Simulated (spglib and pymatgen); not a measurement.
```cif
data_Li16S16Ti4
_chemical_formula_sum 'Li16 Ti4 S16'
_space_group_name_H-M_alt 'Pnma'
_space_group_IT_number 62
_space_group_name_Hall '-P 2ac 2n'
_cell_length_a 14.17917
_cell_length_b 7.76592
_cell_length_c 6.18577
_cell_angle_alpha 90.000
_cell_angle_beta 90.000
_cell_angle_gamma 90.000
loop_
_space_group_symop_operation_xyz
  'x, y, z'
  '-x, -y, -z'
  '-x+1/2, -y, z+1/2'
  'x+1/2, y, -z+1/2'
  'x+1/2, -y+1/2, -z+1/2'
  '-x+1/2, y+1/2, z+1/2'
  '-x, y+1/2, -z'
  'x, -y+1/2, z'
loop_
_atom_site_label
_atom_site_type_symbol
_atom_site_symmetry_multiplicity
_atom_site_Wyckoff_symbol
_atom_site_fract_x
_atom_site_fract_y
_atom_site_fract_z
_atom_site_occupancy
Li1 Li 4 b 0.00000 0.00000 0.50000 1
Li2 Li 4 c 0.08850 0.75000 0.12997 1
Li3 Li 8 d 0.32195 0.00168 0.19131 1
Ti1 Ti 4 c 0.08849 0.25000 0.14889 1
S1 S 4 c 0.43573 0.25000 0.23832 1
S2 S 4 c 0.08220 0.25000 0.78376 1
S3 S 8 d 0.15694 0.00921 0.28267 1
```

Problem. List the strongest reflections for neutron radiation (λ = 1.5401 Å).

Solution. Simulated powder pattern, neutron, λ = 1.5401 Å (kinematic, ideal powder, no thermal factors, coherent scattering alone; the 30 strongest lines at most, above 1 %, up to 2θ = 90°):

| 2θ (°) | d (Å) | I/Imax (%) | hkl |
|---|---|---|---|
| 27.82 | 3.204 | 8.5 | (121) |
| 28.83 | 3.093 | 7.7 | (002) |
| 29.00 | 3.076 | 53 | (401) |
| 29.53 | 3.022 | 11 | (102) |
| 29.92 | 2.983 | 100 | (221) |
| 34.21 | 2.618 | 6.8 | (420) |
| 34.62 | 2.588 | 5.0 | (302) |
| 41.90 | 2.154 | 7.7 | (322) |
| 49.47 | 1.840 | 5.5 | (522) |
| 51.20 | 1.782 | 4.7 | (403) |
| 51.77 | 1.764 | 8.1 | (223) |
| 53.74 | 1.704 | 13 | (801) |
| 54.20 | 1.690 | 8.2 | (622) |
| 55.94 | 1.642 | 33 | (441) |
| 56.26 | 1.633 | 6.8 | (142) |
| 59.45 | 1.553 | 12 | (722)+(342) |
| 65.18 | 1.430 | 6.8 | (822) |
| 66.31 | 1.408 | 6.6 | (224) |
| 69.31 | 1.354 | 4.9 | (723)+(343) |
| 71.82 | 1.313 | 5.5 | (443) |
| 72.51 | 1.302 | 16 | (10 2 1) |
| 73.86 | 1.282 | 5.0 | (524) |
| 73.93 | 1.281 | 16 | (841) |
| 76.26 | 1.247 | 21 | (261) |
| 77.70 | 1.228 | 8.0 | (624) |
| 79.08 | 1.210 | 4.7 | (044) |
| 79.42 | 1.205 | 6.0 | (144) |
| 82.16 | 1.172 | 7.0 | (724)+(344) |
| 84.52 | 1.145 | 5.5 | (10 4 0) |
| 84.54 | 1.145 | 5.2 | (444) |

Coordinates from mp-766540 of the Materials Project (computed, not measured). By spglib and pymatgen, symprec 0.01 Å.
